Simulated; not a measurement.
## NaCuPd2: relaxing a made-up structure

Starting from a made-up structure for NaCuPd2, the aim is the relaxed cell, its shortest contacts and, where a second run follows, its electronic structure.

Main program and level: unnamed code; DFT, PBEsol, plane-wave PAW, files of the set soft_1, scalar-relativistic, ferromagnetic start, cell and ions relaxed at zero pressure; PAW set soft_1.

## Step 1: Starting point

The structure is trigonal, space group R3m (No. 160). Conventional cell: a = 2.972 Å, b = 2.972 Å, c = 29.292 Å, α = 90.00°, β = 90.00°, γ = 120.00°. Pd has 9 Pd at 2.93 to 2.97 Å and 3 Na at 3.00 Å nearest. Pd has 9 Pd at 2.93 to 2.97 Å and 3 Cu at 2.96 Å nearest. Nearest to Cu lie 3 Pd at 2.96 Å and 6 Cu at 2.97 Å and 3 Na at 3.03 Å. Nearest to Na lie 6 Na at 2.97 Å and 3 Pd at 3.00 Å and 3 Cu at 3.03 Å. Farther neighbours are not listed.

## Step 2: Relaxation of the guess

The guess takes its coordinates from another compound and its volume from a rule, so the cell and any free coordinates are relaxed together.

input.yaml reads:

```yaml
crystal:
  lattice:
    - [1.486, 0.8579425, 9.764]
    - [-1.486, 0.8579425, 9.764]
    - [0.0, -1.715885, 9.764]
  atoms:
    - { symbol: Pd, position: [0.248699993, 0.248699993, 0.248699993] }
    - { symbol: Pd, position: [0.500833327, 0.500833327, 0.500833327] }
    - { symbol: Cu, position: [0.75166666, 0.75166666, 0.75166666], spin: 0.6 }
    - { symbol: Na, position: [0.99956666, 0.99956666, 0.99956666] }
magnetization:
  spin_polarized: true
kpoints:
  mp_grid: { grid: [10, 10, 10] }
scf:
  occupations: { method: fermi_dirac, width: 0.05 }
hamiltonian:
  xc: pbesol
  pseudopotentials: { kind: paw, paw: { folder: soft_1 }, xc_functional: pbe }
relax:
  f_tol: 0.015
  max_steps: 70
  cell: {}
output:
  forces: true
  stress: true
```

Started as:

```bash
> dft run input.yaml --threads 4 --pin off --max-ram 8192MiB --backend cpu --events-out ev --progress --plain --runs-dir out
```

Numbers of over 12 decimals in the logs are rounded to 6 here.

The program printed:

```text
basis.fft_grid_basis auto: the FFT boxes are laid along the combinations [[1, 0, -1], [0, 1, -1], [0, 0, 1]] of the cell's own vectors, 2.972, 2.972 and 9.914 Å long. The dense box has 20×20×72 points. Along the cell's own vectors, as sized, it would have 72×72×72, 12.96 times as many. Of the 6 symmetry operations that the crystal satisfies within crystal.symmetry.tolerance (time reversal apart; of a slab, those that [...]
Engine: dft, aarch64-unknown-linux-gnu
Pseudopotentials: kind: paw
Pseudopotential: Pd, paw, valence charge 18, recommended cutoff 420 eV (normal), soft_1/Pd.paw
Pseudopotential: Cu, paw, valence charge 19, recommended cutoff 420 eV (normal), soft_1/Cu.paw
Pseudopotential: Na, paw, valence charge 9, recommended cutoff 420 eV (normal), soft_1/Na.paw
Functional definition: PBEsol
  exchange = pbesol_x
  correlation = pbesol_c
Crystal: 4 atoms, lattice volume = 74.689 Å³
Basis set: ecut = 420 eV, 1425 PW (Γ), FFT grids on a1−a3, a2−a3, a3, exchange–correlation on 40×40×144 points (8 copies of the dense FFT grid, shifted against one another)
Bands: 39, of which v1, the nominal top of the filled ones, is band 32 counted from 1 (31 counted from 0)
Symmetry: 6 space group operations
Space group: R3m (ITA 160), of the structure as read, at distance tolerance 4.2e-5 Å
Magnetic group: BNS 160.65 (UNI 1295), of the structure as read, at distance tolerance 4.2e-5 Å
k-points: 116 of 1000 (time reversal used)
Non-local potential: Pd, projectors of the file, l = 0: 2, l = 1: 2, l = 2: 2, l = 3: 1
Non-local potential: Cu, projectors of the file, l = 0: 3, l = 1: 2, l = 2: 3, l = 3: 1
Non-local potential: Na, projectors of the file, l = 0: 3, l = 1: 2, l = 2: 1
PAW form: soft (Blöchl's): semilocal exchange-correlation on the pseudo side does not see the compensation charge
PAW frozen core: Pd, regenerated for the run's functional, and the local potential with it (the file was generated under x = pbe(κ = 0.804, μ = 0.219515), c = pbe(β = 0.066725))
PAW frozen core: Cu, regenerated for the run's functional, and the local potential with it (the file was generated under x = pbe(κ = 0.804, μ = 0.219515), c = pbe(β = 0.066725))
PAW frozen core: Na, regenerated for the run's functional, and the local potential with it (the file was generated under x = pbe(κ = 0.804, μ = 0.219515), c = pbe(β = 0.066725))
PAW one-centre angular grid: Pd, 590 points (default); XC on 64 Gauss nodes
PAW one-centre angular grid: Cu, 590 points (default); XC on 64 Gauss nodes
PAW one-centre angular grid: Na, 110 points (default); XC on 64 Gauss nodes
Initial density: superposition of atomic densities (chi_scale 0.1, normalization cell, long waves 95 % of neutral atoms (reshape's long-wave potential 1.95 eV rms, cloud 3.05 Å wide))
Starting moments: Σ|m| = 0.6 μB on 1 of 4 sites
Initial wavefunctions: pseudopotential atomic-orbital guess
Functional: x = pbesol(κ = 0.804, μ = 0.123457), c = pbesol(β = 0.046)
SCF iter   1: F=—  HF=-21904.374661 eV  |F-HF|=—  |Δ(HF+E_count)|=         —  Δρ=1.94e-1 (↑1.83e-1 ↓1.94e-1)  dr2=4.88e2  dr2_m=7.57e-1  M=0.070 μB ∫|m|=0.074 μB  β_m=0.30  ethr=3.10e-3  ⟨swp⟩=7.1  Hψ=35149  notcnv=0
preconditioner: auto → Kerker (q_TF=auto, 2.659 Å⁻¹)  [metal: Δε(μ)=0.005 eV  Ē_g=6.578 eV  σ=0.050 eV  W_gap=0.02  n_scr=26 (ndim 8)  ℏωp=24.3 eV  f_vac=0.000  D(μ)=6.28/eV (n_scr^D=72)]
spin=Collinear: Kerker preconditioning applied to the charge; magnetization (m = ρ↑ − ρ↓) channel mixes plain (no charge-response kernel on spin).
SCF iter   2: F=—  HF=-21882.108857 eV  |F-HF|=—  |Δ(HF+E_count)|=    2.23e1  Δρ=8.66e-2 (↑8.66e-2 ↓7.98e-2)  dr2=9.72e1  dr2_m=3.48e-1  M=0.038 μB ∫|m|=0.063 μB  β_m=0.30  ethr=3.10e-3  ⟨swp⟩=3.9  Hψ=23932  notcnv=0  defer=6
SCF iter   3: F=—  HF=-21879.776643 eV  |F-HF|=—  |Δ(HF+E_count)|=    2.33e0  Δρ=6.63e-2 (↑6.63e-2 ↓6.61e-2)  dr2=5.72e1  dr2_m=1.91e-1  M=0.030 μB ∫|m|=0.056 μB  β_m=0.30  ethr=3.10e-3  ⟨swp⟩=3.0  Hψ=20495  notcnv=0  defer=171
SCF iter   4: F=—  HF=-21877.844856 eV  |F-HF|=—  |Δ(HF+E_count)|=    1.93e0  Δρ=3.72e-2 (↑3.72e-2 ↓3.26e-2)  dr2=1.13e1  dr2_m=9.58e-2  M=0.024 μB ∫|m|=0.052 μB  β_m=0.30  ethr=3.10e-3  ⟨swp⟩=2.3  Hψ=14314  notcnv=0  defer=198
SCF iter   5: F=—  HF=-21877.613272 eV  |F-HF|=—  |Δ(HF+E_count)|=   2.32e-1  Δρ=5.00e-2 (↑4.49e-2 ↓5.00e-2)  dr2=1.84e1  dr2_m=6.07e-2  M=0.014 μB ∫|m|=0.032 μB  β_m=0.30  ethr=3.10e-3  ⟨swp⟩=2.9  Hψ=19886  notcnv=0  defer=284
SCF iter   6: F=—  HF=-21876.736057 eV  |F-HF|=—  |Δ(HF+E_count)|=   8.77e-1  Δρ=1.74e-2 (↑1.74e-2 ↓9.56e-3)  dr2=6.40e-1  dr2_m=2.74e-2  M=0.013 μB ∫|m|=0.038 μB  β_m=0.30  ethr=3.10e-3  ⟨swp⟩=3.0  Hψ=14065  notcnv=0  defer=284
SCF iter   7: F=—  HF=-21876.681589 eV  |F-HF|=—  |Δ(HF+E_count)|=   5.45e-2  Δρ=1.31e-2 (↑1.31e-2 ↓1.18e-2)  dr2=8.46e-1  dr2_m=1.67e-2  M=0.009 μB ∫|m|=0.029 μB  β_m=0.30  ethr=1.00e-3  ⟨swp⟩=2.2  Hψ=12268  notcnv=0  defer=322
SCF iter   8: F=—  HF=-21876.615789 eV  |F-HF|=—  |Δ(HF+E_count)|=   6.58e-2  Δρ=6.81e-3 (↑3.67e-3 ↓6.81e-3)  dr2=5.99e-2  dr2_m=1.02e-2  M=0.005 μB ∫|m|=0.021 μB  β_m=0.30  ethr=1.00e-3  ⟨swp⟩=2.1  Hψ=9984  notcnv=0  defer=322
Mixer restart at iter 8: flushing history
spin-set hold released at iteration 8 (site moments contracting): the magnetisation degrees of freedom join the quasi-Newton model from the next iteration; the mixer history was flushed
SCF iter   9: F=—  HF=-21876.618607 eV  |F-HF|=—  |Δ(HF+E_count)|=   2.82e-3  Δρ=5.44e-3 (↑2.56e-3 ↓5.44e-3)  dr2=2.26e-2  dr2_m=5.81e-3  M=0.003 μB ∫|m|=0.017 μB  β_m=0.53  ethr=9.35e-5  ⟨swp⟩=1.1  Hψ=9791  notcnv=0  defer=321
SCF iter  10: F=—  HF=-21876.620969 eV  |F-HF|=—  |Δ(HF+E_count)|=   2.36e-3  Δρ=3.50e-3 (↑2.26e-3 ↓3.50e-3)  dr2=3.75e-2  dr2_m=1.87e-3  M=0.002 μB ∫|m|=0.011 μB  β_m=0.73  ethr=3.52e-5  ⟨swp⟩=1.0  Hψ=8952  notcnv=0  defer=321
SCF iter  11: F=—  HF=-21876.619390 eV  |F-HF|=—  |Δ(HF+E_count)|=   1.58e-3  Δρ=1.26e-3 (↑1.18e-3 ↓1.26e-3)  dr2=5.63e-3  dr2_m=2.43e-6  M=-0.000 μB ∫|m|=0.002 μB  β_m=0.70  ethr=3.52e-5  ⟨swp⟩=1.1  Hψ=8938  notcnv=0  defer=321
SCF iter  12: F=—  HF=-21876.619473 eV  |F-HF|=—  |Δ(HF+E_count)|=   8.29e-5  Δρ=6.18e-4 (↑5.85e-4 ↓6.18e-4)  dr2=3.52e-3  dr2_m=1.38e-6  M=0.000 μB ∫|m|=0.002 μB  β_m=0.68  ethr=8.80e-6  ⟨swp⟩=2.0  Hψ=10779  notcnv=0  defer=321
SCF iter  13: F=—  HF=-21876.619444 eV  |F-HF|=—  |Δ(HF+E_count)|=   2.88e-5  Δρ=7.38e-4 (↑7.38e-4 ↓5.83e-4)  dr2=2.52e-3  dr2_m=5.54e-6  M=0.000 μB ∫|m|=0.001 μB  β_m=0.69  ethr=5.50e-6  ⟨swp⟩=1.9  Hψ=10016  notcnv=0  defer=321
[...]
relax step   5: F+E_penalty+E_count = -21877.66258948 eV  Δ(F+E_penalty+E_count) = -1.234e-2 eV  max|allowed force component| = 3.224e-2 eV/Å  Δτ_max = 0.0293 Å  P = +0.046 GPa  Ω = 60.251 Å³  energy of the carried Pulay correction = +3.410e-3 eV  (10 SCF iters, dr2 threshold 4.00e-7 eV, accepted)
[...]
relax step   6: F+E_penalty+E_count = -21877.66270403 eV  Δ(F+E_penalty+E_count) = -1.146e-4 eV  max|allowed force component| = 1.562e-3 eV/Å  Δτ_max = 0.0046 Å  P = -0.010 GPa  Ω = 60.229 Å³  energy of the carried Pulay correction = +3.415e-3 eV  (10 SCF iters, dr2 threshold 6.50e-8 eV, accepted)
Basis set: ecut = 420 eV, 1183 PW (Γ), FFT grids on a1−a3, a2−a3, a3, exchange–correlation on 40×40×128 points (8 copies of the dense FFT grid, shifted against one another)
Initial wavefunctions: pseudopotential atomic-orbital guess (no wavefunctions were taken with the density)
iter 1 solved again at ethr=2.39e-8 eV; its pass at ethr=3.10e-3 eV (dr2=1.53e-5 eV) is discarded
SCF iter   1: F=—  HF=-21877.658506 eV  |F-HF|=—  |Δ(HF+E_count)|=         —  Δρ=1.79e-4 (↑1.78e-4 ↓1.79e-4)  dr2=1.84e-5  dr2_m=7.86e-12  M=-0.000 μB ∫|m|=0.000 μB  β_m=0.30  ethr=2.39e-8  ⟨swp⟩=4.1  Hψ=60292  notcnv=0
preconditioner: auto → Kerker (q_TF=auto, 2.756 Å⁻¹)  [metal: Δε(μ)=0.110 eV  Ē_g=11.999 eV  σ=0.050 eV  W_gap=0.43  n_scr=20 (ndim 8)  ℏωp=29.5 eV  f_vac=0.006  D(μ)=2.38/eV (n_scr^D=12)]
spin=Collinear: Kerker preconditioning applied to the charge; magnetization (m = ρ↑ − ρ↓) channel mixes plain (no charge-response kernel on spin).
SCF iter   2: F=—  HF=-21877.658518 eV  |F-HF|=—  |Δ(HF+E_count)|=   1.27e-5  Δρ=3.39e-4 (↑3.39e-4 ↓3.39e-4)  dr2=1.70e-4  dr2_m=4.04e-12  M=-0.000 μB ∫|m|=0.000 μB  β_m=0.56  ethr=2.39e-8  ⟨swp⟩=2.0  Hψ=16496  notcnv=0
SCF iter   3: F=—  HF=-21877.658527 eV  |F-HF|=—  |Δ(HF+E_count)|=   8.38e-6  Δρ=7.49e-5 (↑7.49e-5 ↓7.49e-5)  dr2=8.62e-6  dr2_m=9.65e-13  M=-0.000 μB ∫|m|=0.000 μB  β_m=0.77  ethr=2.39e-8  ⟨swp⟩=2.0  Hψ=16496  notcnv=0
SCF iter   4: F=—  HF=-21877.658513 eV  |F-HF|=—  |Δ(HF+E_count)|=   1.39e-5  Δρ=4.92e-5 (↑4.92e-5 ↓4.92e-5)  dr2=6.80e-6  dr2_m=2.28e-14  M=0.000 μB ∫|m|=0.000 μB  β_m=0.66  ethr=1.35e-8  ⟨swp⟩=2.0  Hψ=16534  notcnv=0
SCF iter   5: F=—  HF=-21877.658514 eV  |F-HF|=—  |Δ(HF+E_count)|=   1.02e-6  Δρ=1.36e-5 (↑1.36e-5 ↓1.36e-5)  dr2=3.55e-7  dr2_m=3.89e-14  M=0.000 μB ∫|m|=0.000 μB  β_m=0.66  ethr=1.06e-8  ⟨swp⟩=2.3  Hψ=12305  notcnv=0
SCF iter   6: F=—  HF=-21877.658519 eV  |F-HF|=—  |Δ(HF+E_count)|=   5.44e-6  Δρ=1.68e-5 (↑1.68e-5 ↓1.68e-5)  dr2=1.37e-6  dr2_m=1.27e-14  M=0.000 μB ∫|m|=0.000 μB  β_m=0.57  ethr=5.55e-10  ⟨swp⟩=2.0  Hψ=15354  notcnv=0
SCF iter   7: F=—  HF=-21877.658519 eV  |F-HF|=—  |Δ(HF+E_count)|=   1.02e-8  Δρ=6.66e-6 (↑6.66e-6 ↓6.66e-6)  dr2=5.80e-8  dr2_m=1.35e-14  M=0.000 μB ∫|m|=0.000 μB  β_m=0.78  ethr=5.55e-10  ⟨swp⟩=2.0  Hψ=12676  notcnv=0
SCF iter   8: F=—  HF=-21877.658519 eV  |F-HF|=—  |Δ(HF+E_count)|=   1.77e-8  Δρ=1.78e-6 (↑1.78e-6 ↓1.78e-6)  dr2=2.19e-8  dr2_m=2.01e-15  M=0.000 μB ∫|m|=0.000 μB  β_m=0.89  ethr=9.06e-11  ⟨swp⟩=1.0  Hψ=9048  notcnv=0
SCF iter   9: F=—  HF=-21877.658519 eV  |F-HF|=—  |Δ(HF+E_count)|=  6.84e-10  Δρ=1.24e-6 (↑1.24e-6 ↓1.24e-6)  dr2=1.03e-8  dr2_m=3.83e-16  M=0.000 μB ∫|m|=0.000 μB  β_m=0.92  ethr=3.42e-11  ⟨swp⟩=1.0  Hψ=9048  notcnv=0
SCF iter  10: F=—  HF=-21877.658519 eV  |F-HF|=—  |Δ(HF+E_count)|=  6.80e-10  Δρ=2.83e-7 (↑2.83e-7 ↓2.83e-7)  dr2=4.65e-10  dr2_m=3.97e-17  M=-0.000 μB ∫|m|=0.000 μB  β_m=0.87  ethr=1.60e-11  ⟨swp⟩=1.0  Hψ=9048  notcnv=0
SCF iter  11: F=-21877.658519 eV  HF=-21877.658519 eV  |F-HF|=2.55e-11  |Δ(HF+E_count)|=  4.37e-11  Δρ=1.17e-7 (↑1.17e-7 ↓1.17e-7)  dr2=3.61e-11  dr2_m=8.46e-18  M=-0.000 μB ∫|m|=0.000 μB  ethr=1.00e-12  ⟨swp⟩=3.0  Hψ=32406  notcnv=0
the starting moments were not kept: the SCF closed with an absolute magnetisation of 3.9e-9 μB, where they sum to 0.6 μB in size (1 site). That is at most 0.1 of that sum. Measured as dr2_m measures the in/out step, that magnetisation stands 2.9e-18 eV from none, at or under the dr2_threshold of 4.0e-11 eV: it is no larger than a step whose dr2_m would equal this threshold.
SCF 7 converged in 11 iterations: F = -21877.658519 eV  dr2 = 3.61e-11
relax step   7: F+E_penalty+E_count = -21877.65851924 eV  Δ(F+E_penalty+E_count) = +4.185e-3 eV  max|allowed force component| = 9.954e-4 eV/Å  Δτ_max = 0.0000 Å  P = -0.007 GPa  Ω = 60.229 Å³  stress off target by 2.26e-2 GPa  SCF on the basis re-selected at this cell (its energy is not comparable with the rows above)  (11 SCF iters)
basis re-selected at this cell: Δ(F+E_penalty+E_count) = +4.185e-3 eV, ΔP = +0.003 GPa vs the last step (what re-selecting the basis moved, of the pressure what is left beyond the Pulay correction that the steps carried, after the strain that the cell walked since its last selection, with what the two solves' SCF thresholds leave and, on support functions, any second-order correction that the steps lacked; it is no measure of the basis error at this ecutwfc). The dense FFT grid was sized anew with the basis: this SCF ran on 20×20×64 points, the steps before it on 20×20×72, so part of this shift can come from that change (see relax.cell in the input reference). [rest of the remark cut]
SCF converged after 11 iterations
Magnetization: -0.0000 μB (32.0000 up, 32.0000 down)
Absolute magnetization: 0.0000 μB (∫|ρ↑−ρ↓|, with the PAW one-centre terms)
Spin contamination: 0.0000 ħ² per cell (⟨S²⟩ above its minimum at these occupations)
Per-site moments (μB) at R_I (Å): [(1.4781166939542661e-10, 1.130385), (-1.5222836381894593e-9, 1.067886), (-1.3020586021496015e-10, 1.067886), (1.4391736758844475e-10, 1.130385)]
Free energy (F): -21877.658519 eV
Harris-Foulkes:  -21877.658519 eV  (|F-HF|=2.55e-11)
Internal energy: -21877.638983 eV  (E = F + TS)
E sigma→0 (E₀):  -21877.648751 eV
Entropy (-TS):   -0.019536 eV (-4.884 meV/atom)
Fermi energy:    14.143874 eV
--- Per-component energies (eV) ---
  E_band       = -993.397643
  E_kinetic    = 1274.073625
  E_local      = -12141.104235  (includes V_loc(G=0)·N_el)
  E_nonlocal   = 1918.552425
  E_hartree    = 5067.756212
  E_xc         = -380.406784
  E_vxc        = -485.567799  (∫ρ·V_xc dr)
  E_paw        = -9554.839289  (= ΣΔE_a)
  E_vpaw       = -1694.866210  (= ΣTr[D̂ρ^β])
  E_aug_tail   = 0.001426  (compensation charges beyond the density's cutoff)
  E_ewald      = -8062.538312
  E_core_change = 0.865947  (= ΣΔE_core)
  E_smearing   = -0.019536  (= −TS)
  E_closure    = 0.000000  (closes the sum)
  Σ components = -21877.658519   (vs F -21877.658519, Δ=0.00e0)
--- Forces (eV/Å), atoms counted from 1 ---
  atom   1  Pd     0.00000000     0.00000000    -0.00012390
  atom   2  Pd    -0.00000000     0.00000000    -0.00009407
  atom   3  Cu    -0.00000000    -0.00000000     0.00099478
  atom   4  Na    -0.00000000     0.00000000    -0.00077925
  max |Σ_I F_I| component: 2.44e-6 eV/Å
--- Stress (GPa, compression-positive) ---
       -0.021686       0.000000       0.000000
        0.000000      -0.021686       0.000000
        0.000000       0.000000       0.022582
  P = ⅓ Tr σ = -0.0069 GPa (-0.069 kbar)
--- Relaxed structure (6 steps of the walk, 5 accepted, 1 SCFs on fresh bases) ---
  F+E_penalty+E_count = -21877.65851924 eV   max|allowed force component| = 9.954e-4 eV/Å   (the final SCF, on the basis selected at the relaxed cell)
  cell:  # Å, volume = 60.2291 Å³
    - [1.370163, 0.791064, 9.261282]
    - [-1.370163, 0.791064, 9.261282]
    - [0, -1.582128, 9.261282]
  atoms:
    - { symbol: Pd, position: [0.246413, 0.246413, 0.246413] }
    - { symbol: Pd, position: [0.497122, 0.497122, 0.497122] }
    - { symbol: Cu, position: [0.756703, 0.756703, 0.756703] }
    - { symbol: Na, position: [1.000529, 1.000529, 1.000529] }
```

Elapsed: 1.9 min, on 4 threads of Arm Neoverse V2, shared host; peak memory 0.69 GiB.

Step by step:

```csv
step,energy less that of the first step (eV),largest force component (eV/Å),pressure (GPa),volume (Å³)
1,0.0000,1.1370,-14.65,74.69
2,-0.8982,0.6553,-6.82,64.86
3,-0.7756,1.9400,12.27,56.33
4,-1.0310,0.3020,-1.66,60.90
5,-1.0434,0.0322,0.05,60.25
6,-1.0435,0.0016,-0.01,60.23
7*,-1.0393,0.0010,-0.01,60.23
```

Relaxation steps marked * repeat the geometry before them on a plane-wave basis chosen anew for their cell, so energy and pressure can jump there. Relaxation step 3 was tried and not accepted.

Forces are held to the 6 operations that the run works with; a distortion that breaks them can't arise in this run.

```csv
"conventional cell, symmetrised",before,after,change
a (Å),2.972,2.740,-7.8 %
b (Å),2.972,2.740,-7.8 %
c (Å),29.292,27.784,-5.1 %
volume (Å³/atom),18.67,15.06,-19.4 %
```

The atoms that moved most (Å, as changes of fractional coordinates times the final cell):

```csv
atom,dx,dy,dz,length
Cu3,0.000,0.000,0.140,0.140
Pd2,0.000,0.000,-0.103,0.103
Pd1,0.000,0.000,-0.064,0.064
Na4,0.000,0.000,0.027,0.027
```

The relaxed structure:

```
Pd Cu Na
1.0
     1.37016    0.79106    9.26128
    -1.37016    0.79106    9.26128
     0.00000   -1.58213    9.26128
Pd Cu Na
2 1 1
Direct
  0.24641 0.24641 0.24641
  0.49712 0.49712 0.49712
  0.75670 0.75670 0.75670
  0.00053 0.00053 0.00053
```

Numbers from this step:

- free energy: -21877.6585 eV
- energy at zero smearing: -21877.6488 eV
- smearing term TS: 0.01954 eV
- Fermi energy: 14.14 eV
- electrons: 64
- symmetry operations: 6
- pressure: -0.006930 GPa

Shortest distances by pair of elements, guess and relaxed (not always the same contact):

```csv
pair,guess (Å),relaxed (Å)
Cu–Pd,2.964,2.589
Pd–Pd,2.933,2.740
Cu–Cu,2.972,2.740
Na–Na,2.972,2.740
Na–Pd,3.005,2.899
```

The relaxation ends with a largest force component of 1.0e-3 eV/Å and a pressure of -0.01 GPa. No moment survives the cycle: this start ends non-magnetic.

## Step 3: Results

```json
{
 "space group, relaxed": "R3m",
 "conventional cell": "a = 2.740, b = 2.740, c = 27.784 Å; α = 90.0°, β = 90.0°, γ = 120.0°",
 "volume per atom": "15.06 Å³ (guess 18.67)",
 "total moment": "0.00 μB in the cell of 4 atoms"
}
```

In words: NaCuPd2 relaxes to R3m with a = 2.740, b = 2.740 and c = 27.784 Å. The guessed volume was 24 % too large. The space group R3m was held in the relaxation, so the end point is a stationary structure within it and may be a saddle against distortions or other arrangements. The moments died out from this one start and weren't seeded again at the relaxed cell. Mesh and cutoff weren't tested. No dispersion term is used, so weakly bound directions may come out too long. Nothing here tests whether the compound is stable against decomposition.

[Logs are printed without paths, hosts, clocks, repeated set-up lines and the standing remarks that a program may print on its own settings, such as how far it seeks lower states.]

[Hosts, paths, dates, database ids (printed as entryN), source tags and the programs' standing remarks are cut or masked in the printed files.]
